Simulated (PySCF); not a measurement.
ClO3Re (SMILES [O]=[Re](=[O])(=[O])[Cl]), singlet, at a GFN2-xTB geometry (such geometries of metal compounds can be far from the true shape) (core potentials on Re). Base run: DF-B3LYP/def2-SVP (PySCF).

Here is a job for PySCF.
```python
from pyscf import gto, scf, dft

mol = gto.Mole()
mol.atom = '''
    Re    0.168127   -0.013475   -0.119101
    O     1.159726    1.265713    0.262769
    O     0.904925   -1.467002    0.212262
    O    -0.329928    0.062255   -1.703911
    Cl   -1.558074    0.124877    1.103743
'''
mol.basis = 'def2-svp'
mol.ecp = {'Re': 'def2-svp'}
mol.charge = 0
mol.spin = 0
mol.verbose = 4
mol.build()

mf = dft.RKS(mol)
mf.xc = 'b3lyp'
mf = mf.density_fit(auxbasis='def2-universal-jkfit')
mf.kernel()
```

The base run was repeated with changes; each row names its change, and settings that it needs were set with it.

```csv
change,basis functions,E (Eh),HOMO (eV),HOMO-LUMO gap (eV),dipole (D),outcome
base,92,-763.99607,-9.82,6.69,1.83,converged
basis = x2c-SVPall; relativity = spin-free X2C; nucleus = Gaussian (with mol.nucmod = 'G'; without mol.ecp = {'Re': 'def2-svp'}; without mf = mf.density_fit(auxbasis='def2-universal-jkfit')),126,-17380.40572,-9.93,6.42,1.90,converged
basis = x2c-SVPall; relativity = none (without mol.ecp = {'Re': 'def2-svp'}; without mf = mf.density_fit(auxbasis='def2-universal-jkfit')),126,-,-,-,-,not converged
basis = jorge-DZP-DKH; relativity = spin-free X2C; nucleus = Gaussian (with mol.nucmod = 'G'; without mol.ecp = {'Re': 'def2-svp'}; without mf = mf.density_fit(auxbasis='def2-universal-jkfit')),129,-17291.05500,-9.78,6.91,1.84,converged
basis = x2c-SVPall; relativity = spin-free X2C (without mol.ecp = {'Re': 'def2-svp'}; without mf = mf.density_fit(auxbasis='def2-universal-jkfit')),126,-17382.49527,-9.93,6.42,1.90,converged
basis = jorge-DZP-DKH; relativity = spin-free X2C (without mol.ecp = {'Re': 'def2-svp'}; without mf = mf.density_fit(auxbasis='def2-universal-jkfit')),129,-17292.85012,-9.78,6.91,1.84,converged
basis = jorge-DZP-DKH; relativity = none (without mol.ecp = {'Re': 'def2-svp'}; without mf = mf.density_fit(auxbasis='def2-universal-jkfit')),129,-14649.73596,-7.30,3.00,0.50,converged
```

Totals shift with the method and basis; they matter in differences.

Basis sets contracted for a relativistic Hamiltonian are a mismatch without it, so the rows without relativity aren't non-relativistic limits. No row has spin-orbit coupling; sets with core potentials leave out the core electrons.
